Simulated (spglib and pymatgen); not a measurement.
**Sr(SbRu)$_{2}$ structure problem**

A powder of Sr(SbRu)₂ is tetragonal.

Simulated powder pattern, Fe Kα, λ = 1.93735 Å (kinematic, ideal powder, no thermal factors, no anomalous dispersion; the 18 strongest lines at most, above 1 %, up to 2θ = 90°):

```tsv
2θ (°)	I/Imax (%)
19.50	39
26.78	15
35.50	11
38.92	100
40.82	70
51.08	79
54.21	56
55.18	10
56.73	14
58.60	3.6
66.03	44
72.66	31
75.13	26
78.51	3.7
79.81	11
85.27	8.3
88.02	11
89.24	16
```

Problem. Index the lines and give the lattice centring and cell parameters.

Solution. Centring I, a = 4.4938 Å, b = 4.4938 Å, c = 11.4410 Å, α = 90.00°, β = 90.00°, γ = 90.00°. Lines: 19.50° (002), 26.78° (101), 35.50° (110), 38.92° (103), 40.82° (112), 51.08° (200), 54.21° (114), 55.18° (202), 56.73° (105), 58.60° (211), 66.03° (213), 72.66° (116), 75.13° (220), 78.51° (222), 79.81° (215), 85.27° (008), 88.02° (303), 89.24° (312). The structure behind the pattern has space group I4/mmm (No. 139); the lines alone need not fix it.

Coordinates from mp-1070613 of the Materials Project (computed, not measured). By spglib and pymatgen, symprec 0.01 Å.
